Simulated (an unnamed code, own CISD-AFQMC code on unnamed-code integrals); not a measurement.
H3BN, SMILES `B[NH+]` (excited triplet) (charge 1, multiplicity 3). This triplet is an excited state, 1.31 eV above the relaxed singlet at the level composite: frozen-core CCSD(T) with HF/cc-pVQZ and the correlation energy extrapolated as X^-3 from cc-pVTZ and cc-pVQZ, plus CCSDT(Q) minus CCSD(T) in cc-pVDZ // PBE0-D3(BJ)/def2-TZVP (unnamed code).

Z-matrix (Å, degrees):
```
B
N 1 1.4576
H 2 1.0277 1 161.89
H 1 1.1921 2 118.64 3 -179.96
H 1 1.2022 4 126.76 2 -180.00
```
Charge +1, spin multiplicity 3.

Frozen-core energies in cc-pVDZ from the unnamed code at a geometry from PBE0-D3(BJ)/def2-TZVP; the HF reference has <S^2> = 2.02 and the T1 diagnostic is 0.025.

```json
[
 {"level": "HF", "energy (Ha)": "-80.51599", "difference from CCSDT(Q) (mHa)": "215.36"},
 {"level": "MP2", "energy (Ha)": "-80.68896", "difference from CCSDT(Q) (mHa)": "42.39"},
 {"level": "CCSD", "energy (Ha)": "-80.72609", "difference from CCSDT(Q) (mHa)": "5.26"},
 {"level": "CCSD(T)", "energy (Ha)": "-80.73023", "difference from CCSDT(Q) (mHa)": "1.11"},
 {"level": "CCSDT", "energy (Ha)": "-80.73115", "difference from CCSDT(Q) (mHa)": "0.20"},
 {"level": "phaseless AFQMC, CISD trial (own CISD-AFQMC code on the unnamed code integrals; ±0.19 mHa)", "energy (Ha)": "-80.73132", "difference from CCSDT(Q) (mHa)": "0.03"},
 {"level": "CCSDT(Q)", "energy (Ha)": "-80.73135", "difference from CCSDT(Q) (mHa)": "0.00"}
]
```
